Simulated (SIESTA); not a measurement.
Input and output of a self-consistent single point for CsAu (Pm-3m, 2 atoms in the cell) (SIESTA).

Level of theory: GGA PBEsol with spin-orbit coupling, numerical atomic orbitals TZP, PseudoDojo PBEsol fully relativistic norm-conserving potentials (rewritten from UPF to PSML) (SIESTA).

```yaml
crystal:
  lattice:
    - [4.18306, 0.00000, 0.00000]
    - [0.00000, 4.18306, 0.00000]
    - [0.00000, 0.00000, 4.18306]
  atoms:
    - { symbol: Cs, position: [0.00000, 0.00000, 0.00000] }
    - { symbol: Au, position: [0.50000, 0.50000, 0.50000] }
```

Reference input (self-consistent single point, DFT, GGA PBEsol, numerical atomic orbitals TZP, PseudoDojo PBEsol standard norm-conserving potentials (rewritten from UPF to PSML)): XC.functional = GGA; XC.authors = PBEsol; potentials = PseudoDojo PBEsol standard; PAO.BasisSize = TZP; PAO.EnergyShift = 0.005 Ry; MeshCutoff = 350 Ry; kgrid.MonkhorstPack = 6 6 6; OccupationFunction = FD; ElectronicTemperature = 50 meV; MaxSCFIterations = 150; SCF.Mixer.Method = Pulay; SCF.Mixer.Weight = 0.2. This run's input differs from it in these lines:

```diff
@@ -1,2 +1,2 @@
-# files in the folder: Cs.psml Au.psml (PseudoDojo PBEsol standard)
+# files in the folder: Cs.psml Au.psml (PseudoDojo PBEsol fully relativistic)
 SystemName  CsAu
@@ -34,2 +34,7 @@
 ElectronicTemperature        50.0 meV
+Spin                         spin-orbit
+%block DM.InitSpin
+  1 0.00 0.00 0.00
+  2 0.00 0.00 0.00
+%endblock DM.InitSpin
```

Log, with long lists cut:

```
        iscf     Eharris(eV)        E_KS(eV)     FreeEng(eV)     dDmax    Ef(eV) dHmax(eV)
   scf:    1    -4633.218586    -4646.460603    -4646.465192  4.179757 -3.949242 11.777013
     spin moment: {S} , |S| = {    0.00000    0.00000    0.00000 }     0.00000
   scf:    2    -4650.880548    -4648.897406    -4648.897451  0.877736 -4.321289  4.391845
     spin moment: {S} , |S| = {    0.00000    0.00000   -0.00000 }     0.00000
   scf:    3    -4649.621835    -4649.263382    -4649.263394  0.342621 -4.443063  0.802791
     spin moment: {S} , |S| = {   -0.00000    0.00000    0.00000 }     0.00000
   [... lines left out ...]
     spin moment: {S} , |S| = {   -0.00000    0.00000   -0.00000 }     0.00000
   scf:    8    -4649.295418    -4649.293862    -4649.293887  0.005235 -4.421983  0.002588
     spin moment: {S} , |S| = {    0.00000   -0.00000   -0.00000 }     0.00000
   scf:    9    -4649.293776    -4649.293862    -4649.293887  0.000232 -4.421835  0.000132
     spin moment: {S} , |S| = {    0.00000    0.00000   -0.00000 }     0.00000
   scf:   10    -4649.293860    -4649.293862    -4649.293887  0.000005 -4.421833  0.000078
     spin moment: {S} , |S| = {   -0.00000    0.00000   -0.00000 }     0.00000
SCF Convergence by DM+H criterion
max |DM_out - DM_in|         :     0.0000048081
max |H_out - H_in|      (eV) :     0.0000784971
SCF cycle converged after 10 iterations

Using DM_out to compute the final energy and forces

siesta: E_KS(eV) =            -4649.2939

siesta: E_KS - E_eggbox =     -4649.2939

siesta: Atomic forces (eV/Ang):
     1   -0.000000   -0.000000    0.000000
     2    0.000000   -0.000000   -0.000000
   Tot    0.000000   -0.000000    0.000000
   Max    0.000000
   Res    0.000000    sqrt( Sum f_i^2 / 3N )
   Max    0.000000    constrained

Stress tensor Voigt[x,y,z,yz,xz,xy] (kbar):       15.59       15.59       15.59       -0.00        0.00        0.00
(Free)E + p*V (eV/cell)    -4650.0062
Target enthalpy (eV/cell)    -4649.2939

siesta: Program's energy decomposition (eV):
siesta: Enl(+so)=       154.381259
   [... lines left out ...]
siesta: FreeEng =     -4649.293887
siesta: Cell volume =         73.195146 Ang**3
siesta:         -15.59151305        -15.59151305  kBar
   [... lines left out ...]

Total              28.00000   0.00000     -0.000   0.000  -0.000

Mulliken Atomic Populations:
Atom #   charge [q] valence [e]           S      Sx [e]      Sy [e]      Sz [e]  Species
     1     0.445141    8.554859    0.000000    0.000000   -0.000000    0.000000  Cs
     2    -0.445141   19.445141    0.000000   -0.000000    0.000000   -0.000000  Au
 Total    -0.000000                0.000000   -0.000000    0.000000   -0.000000
```

The run converged in 10 iterations. Against the reference run the pressure goes from -0.69 to -1.56 GPa and the gap on the mesh hardly changes (0.620 to 0.614 eV).

The starting cell comes from a database of computed structures (which also holds hypothetical and non-ambient phases and stackings), without a prior relaxation at this level. Its lattice was rescaled by a random factor within 2.5 % of one. Values carry the incompleteness of an atom-centred basis. The basis of the alkali or alkaline-earth atoms may lack their empty d shell, which can raise the gap.

Cost on one core of a shared machine: roughly 60 s.
